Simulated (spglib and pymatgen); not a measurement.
Simulated powder pattern, Cu Kα, λ = 1.54184 Å (kinematic, ideal powder, no thermal factors, no anomalous dispersion; the 14 strongest lines at most, above 1 %, up to 2θ = 90°):

| 2θ (°) | I/Imax (%) |
|---|---|
| 21.86 | 18 |
| 25.09 | 15 |
| 27.63 | 100 |
| 28.15 | 29 |
| 30.28 | 21 |
| 32.13 | 25 |
| 36.22 | 14 |
| 45.78 | 9.9 |
| 45.79 | 8.5 |
| 46.13 | 8.7 |
| 46.48 | 9.9 |
| 46.50 | 11 |
| 51.49 | 7.5 |
| 53.54 | 19 |

Question: To which candidate does the pattern belong?
A. Ba2CuSi2O7, C2/c (No. 15), a = 8.6611 Å, b = 10.6271 Å, c = 8.6595 Å, α = γ = 90.00°, β = 110.12°
B. K6Cu(SiO4)2, P-1 (No. 2), a = 6.2823 Å, b = 6.7515 Å, c = 7.6147 Å, α = 83.46°, β = 87.66°, γ = 69.85°
C. Ba2CuSi2O7, P-42₁m (No. 113), a = b = 8.4173 Å, c = 5.3582 Å, α = β = γ = 90.00°
D. Sr2CuSi2O7, P-42₁m (No. 113), a = b = 8.2065 Å, c = 5.1114 Å, α = β = γ = 90.00°

Answer: A, Ba2CuSi2O7, C2/c (No. 15), a = 8.6611 Å, b = 10.6271 Å, c = 8.6595 Å, α = γ = 90.00°, β = 110.12°

Other candidates: K6Cu(SiO4)2, DFT-relaxed, Materials Project mp-560675; Ba2CuSi2O7, DFT-relaxed, Materials Project mp-11613; Sr2CuSi2O7, DFT-relaxed, Materials Project mp-15748.

Coordinates from mp-560805 of the Materials Project (computed, not measured). By spglib and pymatgen, symprec 0.01 Å.
